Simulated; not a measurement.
Input file for WOCl2, SMILES [O]=[W]([Cl])[Cl] (connectivity only; charge and spin as stated), neutral, multiplicity 3, PBE-D3(BJ)/def2-SVP.

Input for the program:
```yaml
crystal:
  periodic: [false, false, false]
  atoms:
    - {symbol: W, position_ang: [-0.00000000, -0.00000000, 0.21483845]}
    - {symbol: O, position_ang: [0.00000001, -0.00000001, 1.90434789]}
    - {symbol: Cl, position_ang: [0.00000000, -2.00717289, -0.91567142]}
    - {symbol: Cl, position_ang: [0.00000000, 2.00717289, -0.91567141]}
basis:
  gaussian:
    orbitals: def2-SVP
hamiltonian:
  xc: pbe
  dispersion: d3bj
magnetization: {spin_polarized: true, initial_magnetization: 2}
relax: {f_tol: 0.002, max_steps: 200}
```

Program output:

```
WARN dft: RAYON_NUM_THREADS=1 ignored (pool sized by the plan → 1); use --threads N
Functional definition: PBE
integrals: 0.03 GiB planned
840 factors; their error is unknown
mean field: 0.25 GiB planned
mean field evaluation 1: about -28893.5643 eV, gradient 4.5e1 eV
mean field evaluation 2: about -28715.0315 eV, gradient 1.7e2 eV
mean field evaluation 4: about -28899.2275 eV, gradient 1.8e1 eV
mean field evaluation 8: about -28901.0403 eV, gradient 2.5e-1 eV
mean field evaluation 16: about -28900.9872 eV, gradient 6.3e-4 eV
mean field evaluation 32: about -28898.7245 eV, gradient 1.1e1 eV
mean field -28900.98715993 eV, -1062.0916883348 hartree, gradient 1.5e-5 eV, S^2 2.013320; 3 other end points of the search recorded, 0 dependent functions left out
the calculation of the forces begins
reference -28900.98721232 eV, -1062.0916902601 hartree; 29, 27 occupied and 53, 55 virtual orbitals, 840 factors
relax step   1: F+E_penalty+E_count = -28901.09938432 eV  Δ(F+E_penalty+E_count) = +0.000e0 eV  max|allowed force component| = 6.204e-1 eV/Å  Δτ_max = 0.0000 Å  (83 SCF iters, accepted)
these checks for a lower state are left out or cut short: starts, cluster_reference, orbital_swaps, neighbouring_geometries, increment
integrals: 0.03 GiB planned
840 factors; their error is unknown
mean field: 0.25 GiB planned
mean field -28900.99009274 eV, -1062.0917961134 hartree, gradient 2.1e-5 eV, S^2 2.013657; 0 other end points of the search recorded, 0 dependent functions left out
the calculation of the forces begins
reference -28900.99014517 eV, -1062.0917980403 hartree; 29, 27 occupied and 53, 55 virtual orbitals, 840 factors
relax step   2: F+E_penalty+E_count = -28901.10232878 eV  Δ(F+E_penalty+E_count) = -2.944e-3 eV  max|allowed force component| = 5.803e-2 eV/Å  Δτ_max = 0.0106 Å  (34 SCF iters, accepted)
these checks for a lower state are left out or cut short: starts, cluster_reference, orbital_swaps, neighbouring_geometries, increment
integrals: 0.03 GiB planned
840 factors; their error is unknown
mean field: 0.25 GiB planned
mean field -28900.99017132 eV, -1062.0917990014 hartree, gradient 2.4e-5 eV, S^2 2.013730; 0 other end points of the search recorded, 0 dependent functions left out
the calculation of the forces begins
reference -28900.99022376 eV, -1062.0918009285 hartree; 29, 27 occupied and 53, 55 virtual orbitals, 840 factors
relax step   3: F+E_penalty+E_count = -28901.10236633 eV  Δ(F+E_penalty+E_count) = -3.754e-5 eV  max|allowed force component| = 3.594e-3 eV/Å  Δτ_max = 0.0011 Å  (34 SCF iters, accepted)
these checks for a lower state are left out or cut short: starts, cluster_reference, orbital_swaps, neighbouring_geometries, increment
integrals: 0.03 GiB planned
840 factors; their error is unknown
mean field: 0.25 GiB planned
mean field -28900.99016303 eV, -1062.0917986967 hartree, gradient 3.0e-5 eV, S^2 2.013725; 0 other end points of the search recorded, 0 dependent functions left out
the calculation of the forces begins
reference -28900.99021547 eV, -1062.0918006238 hartree; 29, 27 occupied and 53, 55 virtual orbitals, 840 factors
relax step   4: F+E_penalty+E_count = -28901.10236747 eV  Δ(F+E_penalty+E_count) = -1.147e-6 eV  max|allowed force component| = 3.379e-4 eV/Å  Δτ_max = 0.0004 Å  (22 SCF iters, accepted)
integrals: 0.03 GiB planned
840 factors; their error is unknown
mean field: 0.25 GiB planned
mean field evaluation 64: about -28901.0431 eV, gradient 3.0e-1 eV
mean field -28900.99016303 eV, -1062.0917986967 hartree, gradient 3.0e-5 eV, S^2 2.013725; 4 other end points of the search recorded, 0 dependent functions left out
the calculation of the forces begins
reference -28900.99021547 eV, -1062.0918006238 hartree; 29, 27 occupied and 53, 55 virtual orbitals, 840 factors
Total energy: -28901.10241991 eV, -1062.0959240610 hartree
Atom 0 at     0.000000    -0.000000     0.204424 Å, force     0.000000    -0.000000    -0.000162 eV/Å
Atom 1 at     0.000000    -0.000000     1.902908 Å, force    -0.000000    -0.000000     0.000317 eV/Å
Atom 2 at    -0.000000    -2.010748    -0.909744 Å, force    -0.000000     0.000338    -0.000078 eV/Å
Atom 3 at    -0.000000     2.010748    -0.909744 Å, force    -0.000000    -0.000338    -0.000078 eV/Å
Dipole moment:    -0.000000    -0.000000    -0.133287 e Å
```

The run converged.

Cost: about 12 core-seconds (a rough figure).
